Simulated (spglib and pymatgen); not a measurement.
Space group Ibam (No. 72); a = 8.261 Å, b = 15.567 Å, c = 7.674 Å, α = β = γ = 90.00°

```csv
atom,site,symmetry,x,y,z
Ba,8j,..m,0.2482,0.2511,0.0000
Tb,8j,..m,0.2762,0.0035,0.0000
Mn,8g,.2.,0.0000,0.1142,0.2500
Mn,8g,.2.,0.0000,0.3756,0.2500
O,16k,1,0.2320,0.0995,0.2839
O,8g,.2.,0.0000,0.2513,0.2500
O,8j,..m,0.0442,0.0912,0.0000
O,8j,..m,0.4704,0.1145,0.0000
O,4b,222,0.0000,0.5000,0.2500
```

### Question
Decompose the zone-centre vibrations into irreducible representations and say which are IR or Raman active.

### Answer
Point group mmm, 38 atoms in the primitive cell, 114 modes. Γ = 14Ag + 18B1g + 11B2g + 14B3g + 10Au + 14B1u + 15B2u + 18B3u. Acoustic: B1u + B2u + B3u. IR active: 13B1u + 14B2u + 17B3u. Raman active: 14Ag + 18B1g + 11B2g + 14B3g. Silent: 10Au. (Labels as in phonopy's character tables, standard setting.)

Coordinates from mp-867516 of the Materials Project (computed, not measured). Analysis: spglib and pymatgen, 0.01 Å.
